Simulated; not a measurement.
Subject: the cohesive energy of C (graphite, P6₃/mmc) (energy to part it into free atoms). Reaction: C (graphite) → C (atom). The value is per atom of the solid.

C (graphite, P6₃/mmc), 4 atoms in the cell, k-point mesh 18×18×6 on the run's own vectors.
```cif
data_C4
_chemical_formula_sum 'C4'
_space_group_name_H-M_alt 'P63/mmc'
_space_group_IT_number 194
_space_group_name_Hall '-P 6c 2c'
_cell_length_a 2.46499
_cell_length_b 2.46499
_cell_length_c 6.74191
_cell_angle_alpha 90.000
_cell_angle_beta 90.000
_cell_angle_gamma 120.000
loop_
_atom_site_label
_atom_site_type_symbol
_atom_site_symmetry_multiplicity
_atom_site_Wyckoff_symbol
_atom_site_fract_x
_atom_site_fract_y
_atom_site_fract_z
_atom_site_occupancy
C1 C 2 b 0.00000 0.00000 0.25000 1
C2 C 2 c 0.33333 0.66667 0.25000 1
```

An isolated C atom (triplet) in a box of 11 × 11 × 12 Å.

Computed with an electronic-structure code (plane waves, PAW), the program's default PAW set, cutoff 420 eV, 500 eV for r2SCAN. The structures are at rest with PBE+D3(BJ); other levels are single points on them. Neutral cells; Fermi-Dirac smearing of at most 0.05 eV in the solids, energies taken to zero width. The lattices are those relaxed with PBE+D3(BJ), so at other levels the solids can be strained, which adds to the spread. A dispersion term (D3(BJ), or D4 for r2SCAN) was computed beside these levels and is taken off wherever the name lacks it. Nuclei at rest; no vibrational terms.

Problem. Estimate the value that PBE returns for this input.

Solution. 7.85 eV/atom, for C (graphite) → C (atom).

Problem. What do the other levels give, and how wide is the spread?

Solution. 
```tsv
Functional	value (eV/atom)	less PBE
r2SCAN	7.61	-0.24
r2SCAN+D4	7.69	-0.16
```

The levels span 0.24 eV/atom, from r2SCAN (7.61) to PBE (7.85).

The program is a code for electronic structure.
